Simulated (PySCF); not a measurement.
Gas-phase reaction: 2 InCl₂ + 3 InI → InI₃ + 4 InCl

Computed with PySCF and rigid-rotor harmonic-oscillator thermochemistry at 1 bar. † marks an energy on the PBE0/def2-TZVP geometry and frequencies; other levels use their own. CCSD(T) freezes the core. Open shells (unrestricted): InCl₂ (multiplicity 2); the rest are closed-shell singlets. I, In: scalar-relativistic def2 core potential, no spin-orbit coupling. InCl₂: computed as isolated molecules; such fragments, hydroxides, amides, oligomers or adducts are transient or little studied in the gas. CCSD(T) isn't extrapolated to the basis-set limit.

PBE/def2-SVP gives ΔH°(298 K) = -173 kJ.

Problem. What do ωB97M-V/def2-TZVP†, CCSD(T)/def2-TZVPP†, BLYP/def2-TZVP† give?

Solution. ωB97M-V/def2-TZVP†: -210 kJ; CCSD(T)/def2-TZVPP†: -215 kJ; BLYP/def2-TZVP†: -187 kJ. For scale, ΔH°(298 K) is -173 kJ at this level, -210 kJ at ωB97M-V/def2-TZVP†, and runs from -231 to -139 kJ over the 18 levels computed († marks an energy on the PBE0/def2-TZVP geometry).
